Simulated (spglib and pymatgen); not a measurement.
A powder of Ca$_{11}$Ga$_{7}$ is cubic.

Simulated powder pattern, Cu Kα, λ = 1.54184 Å (kinematic, ideal powder, no thermal factors, no anomalous dispersion; the 18 strongest lines at most, above 1 %, up to 2θ = 90°):

```csv
2θ (°),I/Imax (%)
11.03,32
15.63,15
19.17,49
28.92,29
31.55,53
33.04,100
33.52,92
36.74,57
43.33,67
46.70,14
48.14,34
56.19,24
59.62,14
64.42,14
65.88,13
66.75,17
69.03,16
77.88,13
```

Q: Index the lines and give the lattice centring and cell parameters.

A: Centring F, a = 16.0401 Å, b = 16.0401 Å, c = 16.0401 Å, α = 90.00°, β = 90.00°, γ = 90.00°. Lines: 11.03° (200), 15.63° (220), 19.17° (222), 28.92° (333)+(511), 31.55° (440), 33.04° (531), 33.52° (600)+(442), 36.74° (533), 43.33° (553)+(731), 46.70° (820)+(644), 48.14° (660)+(822), 56.19° (844), 59.62° (951)+(773), 64.42° (775)+(11 1 1), 65.88° (880), 66.75° (955)+(11 3 1), 69.03° (11 3 3)+(973), 77.88° (11 7 1)+(11 5 5). The structure behind the pattern has space group Fm-3m (No. 225); the lines alone need not fix it.

Structure: Materials Project mp-30474, relaxed with DFT. By spglib and pymatgen, symprec 0.01 Å.
